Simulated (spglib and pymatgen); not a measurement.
Space group I4/mmm (No. 139); a = b = 3.878 Å, c = 9.229 Å, α = β = γ = 90.00°

| atom | site | symmetry | x | y | z |
|---|---|---|---|---|---|
| Yb | 2a | 4/mmm | 0.0000 | 0.0000 | 0.0000 |
| Ni | 4d | -4m2 | 0.0000 | 0.5000 | 0.2500 |
| P | 4e | 4mm | 0.0000 | 0.0000 | 0.3777 |

Task: How many optical modes are there at Γ, of which symmetry, and which show in IR and Raman spectra?

Result: Point group 4/mmm, 5 atoms in the primitive cell, 15 modes. Γ = A1g + B1g + 2Eg + 3A2u + 3Eu. Acoustic: A2u + Eu. IR active: 2A2u + 2Eu. Raman active: A1g + B1g + 2Eg. Silent: none. (Labels as in phonopy's character tables, standard setting.)

Coordinates from mp-570412 of the Materials Project (computed, not measured). (spglib and pymatgen; tolerance 0.01 Å.)
